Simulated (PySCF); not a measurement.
Gas-phase reaction: 2 Al₂H₆ + 2 AlCl₂ + Cl₂ → 6 AlH₂Cl

Energies from PySCF, thermal terms from the rigid-rotor harmonic-oscillator model, ideal gas at 1 bar. † marks an energy on the PBE0/def2-TZVP geometry and frequencies; other levels use their own. CCSD(T) freezes the core. 6-31G* has spherical d functions here. Open shells (unrestricted): AlCl₂ (multiplicity 2); the rest are closed-shell singlets. Al₂H₆, AlH₂Cl: computed as isolated molecules; such fragments, hydroxides, amides, oligomers or adducts are transient or little studied in the gas. CCSD(T) isn't extrapolated to the basis-set limit.

```tsv
level	ΔH°(298 K), kJ
CCSD(T)/def2-SVP†	-511
CCSD(T)/def2-TZVPP†	-488
HF/6-31G*	…
PBE0/def2-QZVP†	…
r2SCAN/def2-TZVP†	…
LDA/def2-TZVP†	-389
```

**Question.** What belongs in the gaps?

**Answer.** 
- HF/6-31G*, ΔH°(298 K), kJ: -546
- PBE0/def2-QZVP†, ΔH°(298 K), kJ: -441
- r2SCAN/def2-TZVP†, ΔH°(298 K), kJ: -438
